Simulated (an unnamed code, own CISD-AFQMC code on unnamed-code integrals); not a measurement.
C2H2, SMILES `C#C` (lower singlet) (charge 0, multiplicity 1). This singlet lies 3.91 eV below the relaxed triplet at the level composite: frozen-core CCSD(T) with HF/cc-pVQZ and the correlation energy extrapolated as X^-3 from cc-pVTZ and cc-pVQZ, plus phaseless AFQMC minus CCSD(T) in cc-pVTZ // B3LYP-D3(BJ)/def2-TZVP (unnamed code).

Cartesian coordinates (Å):
SMILES: C#C
```xyz
4

C      0.5837     0.1264     0.2002
C     -0.5837    -0.1264     0.2727
H      1.6204     0.3510     0.1357
H     -1.6204    -0.3509     0.3371
```
Charge 0, spin multiplicity 1.

Frozen-core correlation energies in cc-pVTZ at a geometry from B3LYP-D3(BJ)/def2-TZVP, on an HF energy of -76.84990 Ha (<S^2> = 0.00). Wave-function levels are from the unnamed code, the walk from an own CISD-AFQMC code on the unnamed code integrals (time step 0.005/Ha, trial state from CCSD amplitudes, largest double 0.08).

| level | correlation energy (mHa) |
|---|---|
| MP2 | -308.9 |
| CCSD | -321.2 |
| CCSD(T) | -337.4 |

Problem. What correlation energy does phaseless AFQMC give, and where does it lie among these levels?

Solution. -338.1 ± 0.3 mHa (one standard error). AFQMC minus each level: MP2 -29.2 mHa, CCSD -16.9 mHa, CCSD(T) -0.7 mHa.
